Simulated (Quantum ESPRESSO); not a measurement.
Ca3AsBr3, space group P4/mmm (No. 123):

```xyz
7
Lattice="5.9918 0.0000 0.0000 0.0000 5.9918 0.0000 0.0000 0.0000 5.8138" Properties=species:S:1:pos:R:3 pbc="T T T"
Ca     2.9959     0.0000     0.0000
Ca     0.0000     2.9959     0.0000
Ca     0.0000     0.0000     2.9069
As     0.0000     0.0000     0.0000
Br     0.0000     2.9959     2.9069
Br     2.9959     0.0000     2.9069
Br     2.9959     2.9959     0.0000
```
The cell was made here from a computed Materials Project entry: strained by -2 % along the cube axis and by +1 % across it, atoms relaxed (PBE without dispersion, pw.x of a modified build of Quantum ESPRESSO, symmetry kept). The parent is Ca3AsBr3 in Pm-3m; whether this form has been observed was not checked. Stability against distortions was not tested.

| site | Wyckoff letter | site symmetry |
|---|---|---|
| Ca1 | f | mmm |
| Ca2 | b | 4/mmm |
| As | a | 4/mmm |
| Br1 | e | mmm |
| Br2 | c | 4/mmm |

Cores are frozen. Against all-electron runs on small test molecules, this scheme's |Vzz| missed by −8 % on As, −5 % on Br. Ca had no test against all-electron runs.

Question: Where does symmetry force the field gradient to vanish or to be axial, and what does PBE PAW (JTH datasets; density from pw.x of Quantum ESPRESSO, gradients reconstructed from it by a script) give?

Answer: 
```json
[
 {"site": "Ca1", "by symmetry": "η is free", "Vzz (a.u.)": "-0.371", "η_Q": "0.29"},
 {"site": "Ca2", "by symmetry": "axial, η = 0 (an axis of order 3 or more)", "Vzz (a.u.)": "-0.538", "η_Q": "0.00"},
 {"site": "As", "by symmetry": "axial, η = 0 (an axis of order 3 or more)", "Vzz (a.u.)": "-0.236", "η_Q": "0.00"},
 {"site": "Br1", "by symmetry": "η is free", "Vzz (a.u.)": "-1.232", "η_Q": "0.07"},
 {"site": "Br2", "by symmetry": "axial, η = 0 (an axis of order 3 or more)", "Vzz (a.u.)": "-1.345", "η_Q": "0.00"}
]
```
